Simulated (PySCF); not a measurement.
Ligand exchange on a metal centre used in film growth or etching (Nb OH-NH2). Gas-phase values, no solvent. One relaxed conformer stands for each flexible species; it need not be the lowest.

The HOMO–LUMO gap from two functionals at the same geometries (PBE-D3(BJ)/def2-SVP), both in PySCF: PBE-D3(BJ)/def2-TZVP and TPSSh-D3(BJ)/def2-TZVP. 

```tsv
species	PBE-D3(BJ)/def2-TZVP (eV)	TPSSh-D3(BJ)/def2-TZVP (eV)
0 of 5 OH replaced by NH2	4.41	5.53
2 of 5 OH replaced by NH2 ([Nb(OH)3(NH2)2])	3.23	4.25
3 of 5 OH replaced by NH2 ([Nb(OH)2(NH2)3])	2.96	3.97
4 of 5 OH replaced by NH2 ([Nb(OH)(NH2)4])	3.78	4.77
```

Over these rows, drawn at random from the members with no instability flagged (it was tested for open shells, ions and some series alone), PBE minus TPSSh-D3(BJ): mean -1.04 eV, from -1.12 eV to -0.99 eV.
